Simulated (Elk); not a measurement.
Elk 10.2.4, DFT, PBE, all-electron FP-LAPW, Elk's shipped species files: diamond-structure Si, atoms displaced (Si8), 8 atoms. Basis and mesh were picked for this test and aren't claimed converged.

| Quantity | Value |
|---|---|
| cell | 5.43, 5.43, 5.43 Å; 90, 90, 90° |
| distance to the nearest atom | 2.29 to 2.35 Å |
| task | ground state |
| xctype | 20 |
| swidth | 0.001 Hartree |
| k mesh (ngridk) | 2×2×2 |
| maxscl | 100 |
| mixtype | 3 (default) |
| mixsdb | 5 (default) |
| broydpm | [0.4, 0.15] (default) |
| rgkmax | 7 (default) |
| empty states an atom (nempty) | 4 (default) |
| epspot (Hartree) | 1e-06 (default) |
| epsengy (Hartree) | 0.0001 (default) |
| k-points after symmetry | 8 |
| largest matrix size | 688 |
| valence states | 48 |

Hardware: AMD EPYC (Zen 5), 96 cores on 1 socket, no SMT, 12 L3 cache groups.

Each time is the median wall time of two to five repeats, run one at a time on the otherwise empty machine; start-up is included. Unless noted, each process is bound to its own block of adjacent cores. Build: conda-forge: no MPI, OpenMP (GNU), OpenBLAS with its own threads, FFTW. Other compilers and libraries give other times. Scratch files lie in a memory file system. This build's BLAS runs threads of its own beside OpenMP's, on the same cores; «BLAS threads» counts them.

The candidates, on 32 cores each, agree within 2.0 meV/atom in energy:
A. 32 threads, 1 BLAS thread, maxthd1 = 8, maxlvl = 4 (default)
B. 32 threads, 1 BLAS thread, maxthd1 = 4, maxlvl = 4 (default)
C. 32 threads, 1 BLAS thread, maxthd1 = all threads (default), maxlvl = 4 (default)
D. 32 threads, 1 BLAS thread, maxthd1 = all threads (default), maxlvl = 1
E. 32 threads, 2 BLAS threads, maxthd1 = all threads (default), maxlvl = 4 (default)
F. 32 threads, 1 BLAS thread, unpinned, maxthd1 = all threads (default), maxlvl = 4 (default)
G. 32 threads, 32 BLAS threads, maxthd1 = all threads (default), maxlvl = 4 (default)
H. 32 threads, 1 BLAS thread, maxthd1 = all threads (default), maxlvl = 2

Which choice gives the shortest wall time?

A and C and F and H, at 3.4 s to 3.6 s, level within 8 % or the scatter of repeats. At the other end G takes 5.4× as long.

```
candidate  wall time            repeats  self-consistent loops
---------  ---------  -----------------  ---------------------
A              3.4 s  3 runs within 1 %                     15
C              3.4 s  3 runs within 1 %                     15
F              3.5 s  2 runs within 1 %                     15
H              3.6 s  2 runs within 1 %                     15
D              4.0 s  2 runs within 1 %                     15
B              5.4 s  3 runs within 1 %                     15
E              9.1 s  2 runs within 2 %                     15
G               19 s  2 runs within 1 %                     15
```

From the slowest to the fastest: The slower run has 32 BLAS threads beside the program's own on the same cores, and burns 17 times the CPU time.
